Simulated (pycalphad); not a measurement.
**Effect of Ti content in Nb-Ti**

Source of the numbers: pycalphad with the COST 507 light-alloy database (1999); pressure 1 atm. The database dates from 1999; later assessments differ in places, in temperatures and in the compounds included. Amounts are mole fractions of atoms. Diffusion is slow at the low end, where real alloys seldom reach equilibrium.

```csv
alloy,liquidus (K),first solid,solidus (K),phases at 950 K
Nb-4.18Ti (at.%),2709,bcc,2677,bcc 1.00
Nb-8.35Ti (at.%),2670,bcc,2614,bcc 1.00
Nb-16.7Ti (at.%),2594,bcc,2509,bcc 1.00
Nb-25.05Ti (at.%),2523,bcc,2422,bcc 1.00
Nb-33.4Ti (at.%),___,bcc,___,bcc 1.00
Nb-50.1Ti (at.%),2319,bcc,2205,bcc 1.00
```

Question: Some entries are withheld; supply them.

Answer: 
- Nb-33.4Ti (at.%), liquidus (K): 2454
- Nb-33.4Ti (at.%), solidus (K): 2345
